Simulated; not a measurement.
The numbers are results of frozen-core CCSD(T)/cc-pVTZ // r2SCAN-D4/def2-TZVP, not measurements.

Input for the program:
```yaml
crystal:
  periodic: [false, false, false]
  atoms:
    - { symbol: N, position_ang: [-1.498373, -0.133935, -0.336578] }
    - { symbol: Al, position_ang: [0.130716, -0.831295, -0.495452] }
    - { symbol: N, position_ang: [1.508584, 0.068834, 0.18036] }
    - { symbol: H, position_ang: [-1.72194, 0.743353, 0.111208] }
    - { symbol: H, position_ang: [-2.34, -0.56451, -0.685114] }
    - { symbol: H, position_ang: [2.466622, -0.240848, 0.141973] }
    - { symbol: H, position_ang: [1.454389, 0.958401, 0.655607] }
basis:
  gaussian: { orbitals: cc-pVTZ }
correlation:
  method: ccsd_t
magnetization:
  spin_polarized: true
  initial_magnetization: 1
```

Output:

```
Functional definition: HF
881 factors; integrals over basis functions are off by at most 9.3e-4 eV
mean field evaluation 1: about -9606.5146 eV, gradient 3.5e1 eV
mean field evaluation 2: about -9606.5234 eV, gradient 3.5e1 eV
mean field evaluation 4: about -9612.1672 eV, gradient 2.7e0 eV
mean field evaluation 8: about -9612.3111 eV, gradient 1.3e-1 eV
mean field evaluation 16: about -9612.2848 eV, gradient 7.7e-1 eV
mean field evaluation 32: about -9608.2077 eV, gradient 2.0e-2 eV
mean field evaluation 64: about -9608.0663 eV, gradient 1.2e-1 eV
mean field -9612.31149719 eV, -353.2459320631 hartree, gradient 3.2e-6 eV, S^2 0.752224; 0 other end points of the search recorded, 0 dependent functions left out
7 core orbitals not correlated
reference -9612.31149719 eV, -353.2459320631 hartree; 9, 8 occupied and 134, 135 virtual orbitals, 881 factors
second order -13.41080467 eV of doubles, -0.00000000 eV of singles
cycle   1  -13.58244180 eV  change   -1.7e-1 eV  update   7.1e-2
cycle   2  -13.87548597 eV  change   -2.9e-1 eV  update   2.2e-2
cycle   3  -13.94143351 eV  change   -6.6e-2 eV  update   1.2e-2
cycle   4  -13.93428695 eV  change    7.1e-3 eV  update   3.5e-3
cycle   5  -13.93334100 eV  change    9.5e-4 eV  update   1.7e-3
cycle   6  -13.93324675 eV  change    9.4e-5 eV  update   4.5e-4
cycle   7  -13.93316270 eV  change    8.4e-5 eV  update   1.5e-4
cycle   8  -13.93319123 eV  change   -2.9e-5 eV  update   5.6e-5
cycle   9  -13.93318500 eV  change    6.2e-6 eV  update   2.3e-5
cycle  10  -13.93317626 eV  change    8.7e-6 eV  update   9.3e-6
perturbative correction -0.52793847 eV, -0.0194013809 hartree
Total energy: -9626.77261192 eV, -353.7773682273 hartree
```

Cost: very roughly 110 core-seconds.
